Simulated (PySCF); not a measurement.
Gas-phase reaction: 2 AlH + N₂ + 5 H₂ = 2 AlH₃.NH₃

Computed with PySCF (xtb for GFN2) and rigid-rotor harmonic-oscillator thermochemistry at 1 bar. † marks an energy on the PBE0/def2-TZVP geometry and frequencies; other levels use their own. All species are closed-shell singlets. B3LYP is the form with VWN-RPA correlation. Adducts (AlH₃.NH₃) have no counterpoise correction, and HF, PBE, BLYP, B3LYP and PBE0 lack dispersion. AlH₃.NH₃: computed as isolated molecules; such fragments, hydroxides, amides, oligomers or adducts are transient or little studied in the gas. The harmonic model lacks anharmonicity and excited electronic states, which grow with temperature; levels with a mode under 35 cm⁻¹ are left out.

```
level               ΔE electronic, kJ  ΔH°(298 K), kJ  ΔS°(298 K), J/K  ΔG°(1200 K), kJ
------------------  -----------------  --------------  ---------------  ---------------
B3LYP/def2-TZVP†                 -632            -528             -679              312
BLYP/def2-TZVP†                  -562            -458             -679              382
GFN2-xTB                        -1223           -1122             -661             -313
PBE/def2-TZVP†                   -667            -563             -679              277
PBE0/def2-QZVP†                  -732            -628             -679              212
PBE0/def2-TZVP                   -720            -616             -679              224
r2SCAN/def2-TZVP†                -728            -624             -679              216
ωB97M-V/def2-TZVP†               -673            -569             -679              271
ωB97X-V/def2-TZVP†               -711            -607             -679              233
```
ΔH° is lowest at GFN2-xTB and highest at BLYP/def2-TZVP†. No reference value is set beside these.
